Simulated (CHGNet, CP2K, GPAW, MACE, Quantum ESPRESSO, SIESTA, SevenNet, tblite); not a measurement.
## Quantum ESPRESSO on twisted Ti2CO2 MXene bilayer, 38.21° (70 atoms): settings compared

How far do other settings of Quantum ESPRESSO move the forces in twisted Ti2CO2 MXene bilayer, 38.21° (70 atoms)? One run of the same program serves as the yardstick.

Program: Quantum ESPRESSO 7.5. Level of theory: the method is named at each step. Results are calculated unless marked as measured.

**1. Set-up**

The cell holds 70 atoms: 14 C, 28 Ti and 28 O. Its edges and angles: a = 8.017 Å, b = 8.017 Å, c = 23.800 Å, α = 90.0°, β = 90.0°, γ = 120.0°. It derives from Ti2CO2 (Ti2CO2 MXene). Ti2CO2 MXene (a = 3.03 Å) under Ti2CO2 MXene (a = 3.03 Å), bilayer, commensurate cell of 7 unit cells a layer, twist 38.21 deg; facing planes 2.92 Å apart; 12 Å of vacuum; layers as built, displaced by a Gaussian of 0.01 Å. Then every atom was moved at random, 0.03 Å r.m.s. a Cartesian component. Regions: layer 1, 35 atoms (7 C, 14 Ti and 14 O); layer 2, 35 atoms (7 C, 14 Ti and 14 O). Vacuum lies along c.

The yardstick, on the same geometry:

* method: Kohn-Sham DFT, PBE, SSSP efficiency 1.3.0 pseudopotentials, plane waves (Quantum ESPRESSO 7.5); sssp-pbe-1.3.0-efficiency, cutoffs 60/480 Ry, Γ point
* r.m.s. force component: 0.4741 eV/Å
* longest force: 1.644 eV/Å
* gap (highest filled to lowest empty level): 0.3976 eV
* time: 29 min on 1 thread of Arm Neoverse V2, shared host
* CPU time: 29 min

**2. PBE, sssp-1.3.0-efficiency, 30/240 Ry**

Method: Kohn-Sham DFT, PBE, SSSP efficiency 1.3.0 pseudopotentials, plane waves.

pw.in reads:

```
&control
  calculation = 'scf'
  pseudo_dir = './pseudo'
  outdir = './tmp'
  disk_io = 'none'
  tprnfor = .true.
/
&system
  ibrav = 0
  nat = 70
  ntyp = 3
  ecutwfc = 30
  ecutrho = 240
  nosym = .true.
  occupations = 'smearing'
  smearing = 'fd'
  degauss = 0.003675
/
&electrons
  conv_thr = 3.5e-07
  electron_maxstep = 100
  mixing_beta = 0.2
  mixing_mode = 'local-TF'
  diagonalization = 'david'
/
ATOMIC_SPECIES
C 12.011 C.upf
Ti 47.867 Ti.upf
O 15.999 O.upf
CELL_PARAMETERS angstrom
8.01660 0.00000 0.00000
-4.00830 6.94258 0.00000
0.00000 0.00000 23.80000
ATOMIC_POSITIONS crystal
C 0.00124 0.99963 0.34539
Ti 0.19009 0.23790 0.40114
Ti 0.24026 0.04212 0.29093
O 0.24223 0.05302 0.43835
O 0.18945 0.23896 0.25079
C 0.14251 0.42279 0.34470
Ti 0.33450 0.67071 0.40244
Ti 0.38215 0.47720 0.28948
O 0.37822 0.46913 0.43643
O 0.34257 0.67381 0.25075
C 0.28583 0.85885 0.34425
Ti 0.47536 0.09688 0.40330
Ti 0.52077 0.90577 0.29097
O 0.51923 0.90439 0.43927
O 0.47904 0.09635 0.25062
C 0.42565 0.27693 0.34762
Ti 0.62778 0.53397 0.40054
Ti 0.66501 0.32960 0.29275
O 0.66427 0.32577 0.43736
O 0.61917 0.52883 0.25344
C 0.57227 0.72083 0.34580
Ti 0.76233 0.94871 0.39963
Ti 0.81213 0.76704 0.28988
O 0.82153 0.76897 0.43648
O 0.75843 0.95051 0.25261
C 0.72042 0.14081 0.34618
Ti 0.89976 0.37731 0.40222
Ti 0.95505 0.18578 0.29081
O 0.95209 0.18770 0.43850
O 0.90443 0.38088 0.25217
C 0.85940 0.57076 0.34539
Ti 0.04351 0.80655 0.40003
Ti 0.10088 0.62137 0.29016
O 0.09842 0.61648 0.43941
O 0.03983 0.79742 0.25106
C 0.99967 0.55970 0.65493
Ti 0.76479 0.36792 0.70783
Ti 0.80805 0.60070 0.59992
O 0.80828 0.60586 0.74742
O 0.76876 0.37292 0.56003
C 0.84815 0.83979 0.65519
Ti 0.61375 0.65417 0.70840
Ti 0.66596 0.89530 0.60073
O 0.66792 0.89719 0.75005
O 0.61656 0.65049 0.56084
C 0.57644 0.41444 0.65408
Ti 0.32988 0.22212 0.70982
Ti 0.38136 0.46875 0.59839
O 0.38761 0.46734 0.74793
O 0.33623 0.23711 0.56307
C 0.71301 0.12857 0.65307
Ti 0.48031 0.94293 0.70997
Ti 0.52607 0.17400 0.59896
O 0.51804 0.16701 0.74718
O 0.46901 0.93724 0.55961
C 0.42678 0.70150 0.65452
[... 10 atom lines left out ...]
Ti 0.04554 0.79820 0.71011
Ti 0.10405 0.04381 0.60095
O 0.08692 0.02657 0.74869
O 0.04152 0.78772 0.56161
K_POINTS gamma
```

The run is started by

```bash
OMP_NUM_THREADS=1 mpirun -np 2 pw.x -in pw.in > output.txt
```

Log:

```text
Program PWSCF
     gamma-point specific algorithms are used
     Parallelization info
     sticks:   dense  smooth     PW     G-vecs:    dense   smooth      PW
     Min        1896     948    237               280628    99272   12426
     Max        1897     955    238               280653    99275   12427
     Sum        3793    1903    475               561281   198547   24853
     bravais-lattice index     =            0
     lattice parameter (alat)  =      15.1492  a.u.
     unit-cell volume          =    8938.9121 (a.u.)^3
     number of atoms/cell      =           70
     number of atomic types    =            3
     number of electrons       =       560.00
     number of Kohn-Sham states=          336
     kinetic-energy cutoff     =      30.0000  Ry
     charge density cutoff     =     240.0000  Ry
     scf convergence threshold =      3.5E-07
     mixing beta               =       0.2000
     number of iterations used =            8  local-TF  mixing
     Exchange-correlation= SLA  PW   PBX  PBC
                           (   1   4   3   4   0   0   0)
     crystal axes: (cart. coord. in units of alat)
               a(1) = (   1.000000   0.000000   0.000000 )
               a(2) = (  -0.500000   0.866025   0.000000 )
               a(3) = (   0.000000   0.000000   2.968840 )
     reciprocal axes: (cart. coord. in units 2 pi/alat)
               b(1) = (  1.000000  0.577350 -0.000000 )
               b(2) = (  0.000000  1.154700  0.000000 )
               b(3) = (  0.000000 -0.000000  0.336832 )
     PseudoPot. # 1 for C :
     Pseudo is Projector augmented-wave + core cor, Zval =  4.0
     PseudoPot. # 2 for Ti:
     Pseudo is Ultrasoft + core correction, Zval = 12.0
     PseudoPot. # 3 for O :
     Pseudo is Projector augmented-wave + core cor, Zval =  6.0
     atomic species   valence    mass     pseudopotential
     C                 4.00    12.01100     C ( 1.00)
     Ti               12.00    47.86700     Ti( 1.00)
     O                 6.00    15.99900     O ( 1.00)
     No symmetry found
   Cartesian axes
     number of k points=     1  Fermi-Dirac smearing, width (Ry)=  0.0037
                       cart. coord. in units 2pi/alat
        k(    1) = (   0.0000000   0.0000000   0.0000000), wk =   2.0000000
     Dense  grid:   280641 G-vectors     FFT dimensions: (  75,  75, 225)
     Smooth grid:    99274 G-vectors     FFT dimensions: (  54,  54, 160)
     Check: negative core charge=   -0.000015
     Initial potential from superposition of free atoms
     starting charge     531.9981, renormalised to     560.0000
     negative rho (up, down):  5.057E-02 0.000E+00
     Starting wfcs are  448 randomized atomic wfcs
     Self-consistent Calculation
     iteration #  1     ecut=    30.00 Ry     beta= 0.20
     negative rho (up, down):  4.642E-02 0.000E+00
     total energy              =   -4772.02451424 Ry
     estimated scf accuracy    <      29.28563308 Ry
     iteration #  2     ecut=    30.00 Ry     beta= 0.20
     negative rho (up, down):  4.589E-02 0.000E+00
     total energy              =   -4765.49288866 Ry
     estimated scf accuracy    <      18.80736590 Ry
     iteration #  3     ecut=    30.00 Ry     beta= 0.20
     negative rho (up, down):  4.362E-02 0.000E+00
     total energy              =   -4768.61126579 Ry
     estimated scf accuracy    <       7.45558077 Ry
     iteration #  4     ecut=    30.00 Ry     beta= 0.20
     negative rho (up, down):  3.668E-02 0.000E+00
     total energy              =   -4768.47236270 Ry
     estimated scf accuracy    <       2.56125672 Ry
     iteration #  5     ecut=    30.00 Ry     beta= 0.20
     negative rho (up, down):  3.121E-02 0.000E+00
     total energy              =   -4768.35231359 Ry
     estimated scf accuracy    <       1.44835974 Ry
     iteration #  6     ecut=    30.00 Ry     beta= 0.20
[...]
total energy              =   -4768.31521866 Ry
     estimated scf accuracy    <       0.45858107 Ry
[...]
total energy              =   -4768.35942756 Ry
[...]
iteration # 36     ecut=    30.00 Ry     beta= 0.20
[...]
total energy              =   -4768.35942748 Ry
     estimated scf accuracy    <       0.00000077 Ry
     iteration # 37     ecut=    30.00 Ry     beta= 0.20
     negative rho (up, down):  4.186E-02 0.000E+00
     total energy              =   -4768.35942740 Ry
     estimated scf accuracy    <       0.00000047 Ry
     iteration # 38     ecut=    30.00 Ry     beta= 0.20
     negative rho (up, down):  4.197E-02 0.000E+00
     End of self-consistent calculation
          k = 0.0000 0.0000 0.0000 ( 12427 PWs)   bands (ev):
   -53.8443 -53.8289 -53.8049 -53.7950 -53.7768 -53.7750 -53.7551 -53.7228
   -53.7202 -53.6984 -53.6967 -53.6943 -53.6720 -53.6698 -53.6628 -53.6540
   -53.6458 -53.6444 -53.6406 -53.6339 -53.6258 -53.6148 -53.6080 -53.6070
   -53.5704 -53.5651 -53.5322 -53.4896 -30.3362 -30.2908 -30.2694 -30.2652
   -30.2489 -30.2335 -30.2173 -30.2167 -30.2023 -30.1983 -30.1929 -30.1736
   -30.1598 -30.1537 -30.1500 -30.1467 -30.1358 -30.1340 -30.1267 -30.1227
[...]
5.7330   5.7444   5.7473   5.7557   5.7685   5.7725   5.7788   5.7814
     5.8084   5.8307   5.8418   5.8504   5.8633   5.8838   6.1731   6.2008
     6.2200   6.2365   6.2424   6.2609   6.2630   6.3010   6.3077   6.3282
     the Fermi energy is     4.3263 ev
!    total energy              =   -4768.35942733 Ry
     estimated scf accuracy    <       0.00000011 Ry
     smearing contrib. (-TS)   =      -0.00255288 Ry
     internal energy E=F+TS    =   -4768.35687446 Ry
     The total energy is F=E-TS. E is the sum of the following terms:
     one-electron contribution =  -27601.28904326 Ry
     hartree contribution      =   13909.42032893 Ry
     xc contribution           =    -777.46385159 Ry
     ewald contribution        =   10054.16886592 Ry
     one-center paw contrib.   =    -353.19317445 Ry
     convergence has been achieved in  38 iterations
     negative rho (up, down):  4.197E-02 0.000E+00
     Forces acting on atoms (cartesian axes, Ry/au):
     atom    1 type  1   force =     0.00758180   -0.02073710   -0.00761032
     atom    2 type  2   force =    -0.01394759    0.01686608   -0.03280710
     atom    3 type  2   force =    -0.00669730    0.02317728    0.00848715
     atom    4 type  3   force =     0.00311679   -0.02882091    0.02325989
     atom    5 type  3   force =     0.01601911   -0.00122848    0.00797079
     atom    6 type  1   force =     0.00296054    0.01625474    0.00224755
[...]
atom   68 type  2   force =    -0.01057223   -0.01907695   -0.00115882
     atom   69 type  3   force =     0.00901551    0.01266648   -0.00438759
     atom   70 type  3   force =     0.00730357    0.02413817   -0.00251776
     Total force =     0.271357     Total SCF correction =     0.001449
     Message from routine punch:
     Nothing written, as per user request (disk_io='none')
```

It took 5.6 min on 2 MPI ranks of Arm Neoverse V2, shared host; peak memory 1.5 GiB; 11 min of CPU time.

Banners, paths, timers and routine set-up lines are dropped from the logs unmarked, and long logs keep their key lines alone; longer cuts are marked.

Compared with the plane-wave run:

* r.m.s. force component: 0.4814 eV/Å
* r.m.s. difference of force components: 21.64 meV/Å
* longest difference of force vectors: 91.31 meV/Å
* force difference over r.m.s. force: 4.565 %
* slope of forces against the reference's: 1.015
* correlation of force components: 0.9991
* gap (highest filled to lowest empty level): 0.3925 eV
* gap difference: -0.0051 eV
* energy less the same-level run's: 359.4 meV/atom
* r.m.s. force difference from the same-level run: 21.64 meV/Å

This is a coarse setting, run to see what it loses.

Length of the force difference by element (eV/Å):

| element | atoms | mean | most |
| --- | --- | --- | --- |
| C | 14 | 0.013 | 0.021 |
| O | 28 | 0.029 | 0.056 |
| Ti | 28 | 0.047 | 0.091 |

Levels nearest the highest filled one (eV from it): -2.09, -2.08, -2.05, -2.00, -1.98, -1.93, -1.33, -1.07, -0.23, -0.20, -0.07, 0.00, 0.39, 0.41, 0.49, 0.51, 0.53, 0.55, 0.59, 0.60, 0.64, 0.65, 0.68, 0.71.

Local excerpt of 13 atoms (numbers count through the whole input) about O24, which bears the longest force; x, y, z are measured from there.

| atom | x | y | z | distance (Å) | bonds | Fx | Fy | Fz (eV/Å) |
| --- | --- | --- | --- | --- | --- | --- | --- | --- |
| O24 | 0.00 | 0.00 | 0.00 | 0.00 | 3 | -0.55 | -0.68 | 1.44 |
| Ti32 | 1.63 | 0.26 | -0.87 | 1.86 | 6 | 0.72 | 0.26 | -0.93 |
| Ti22 | -1.20 | 1.25 | -0.88 | 1.94 | 6 | -0.67 | 1.14 | -0.88 |
| Ti17 | -0.61 | -1.63 | -0.86 | 1.94 | 6 | -0.66 | -0.68 | -1.24 |
| C1 | 0.52 | 1.60 | -2.17 | 2.74 | 6 | 0.19 | -0.53 | -0.20 |
| C31 | 1.10 | -1.38 | -2.17 | 2.79 | 6 | -0.15 | -0.02 | 0.76 |
| C21 | -1.81 | -0.33 | -2.16 | 2.83 | 6 | 0.46 | -0.87 | 0.54 |
| O29 | -0.63 | 2.91 | 0.05 | 2.98 | 3 | -0.08 | 0.06 | 0.45 |
| O4 | 2.23 | 1.97 | 0.04 | 2.98 | 3 | 0.08 | -0.74 | 0.60 |
| O34 | 2.83 | -1.06 | 0.07 | 3.02 | 3 | -0.18 | 0.23 | 0.10 |
| O14 | -2.97 | 0.94 | 0.07 | 3.11 | 3 | 0.41 | -0.30 | 0.27 |
| O19 | 0.52 | -3.08 | 0.02 | 3.12 | 3 | -0.15 | 0.70 | 1.16 |
| O9 | -2.35 | -2.08 | 0.00 | 3.14 | 3 | 0.24 | 0.77 | 0.88 |

Forces lie 4.6 % from the reference's, at 0.39 times its CPU time (on 2 against 1 cores).

Within one program, basis, potentials and functional, energies share a zero. Each run against its twin at the usual cutoff or grid and solver:

| run | twin | Δ energy (meV/atom) | Δ force, r.m.s. (meV/Å) | CPU time over the twin's |
| --- | --- | --- | --- | --- |
| QE PBE, sssp-1.3.0-efficiency, 30/240 Ry | sssp-1.3.0-efficiency, 60/480 Ry | 359 | 21.6 | 0.39 (this twin ran on 1 cores) |

**3. Results**

```json
{"force difference from the reference": "QE PBE, sssp-1.3.0-efficiency, 30/240 Ry (coarse), 4.6 %", "its CPU time": "11 min"}
```

In words: Runs with settings chosen to be coarse differ by 4.6 % (QE PBE, sssp-1.3.0-efficiency, 30/240 Ry). One electronic-structure run takes under half the reference's CPU time: QE PBE, sssp-1.3.0-efficiency, 30/240 Ry, at 4.6 % in 11 min against 29 min. PBE gaps agree with the reference's 0.398 eV within 0.006 eV. These are spacings on the run's k-points, which needn't hold the band edges. The reference's PBE has no dispersion term, which matters for the binding between molecules or layers. The runs have no spin polarisation, so any moments at edges, vacancies or dangling bonds can't form. The electronic-structure runs sample only Γ, in a cell whose shortest periodic width is 7 Å.

[Also dropped from logs without a mark: logging warnings of Python, and SIESTA's first energy breakdown and zero terms.]

[Logs are printed without paths, hosts, clocks, repeated set-up lines and the standing remarks that a program may print on its own settings, such as how far it seeks lower states.]

[Hosts, paths, dates, database ids (printed as entryN), source tags and the programs' standing remarks are cut or masked in the printed files.]
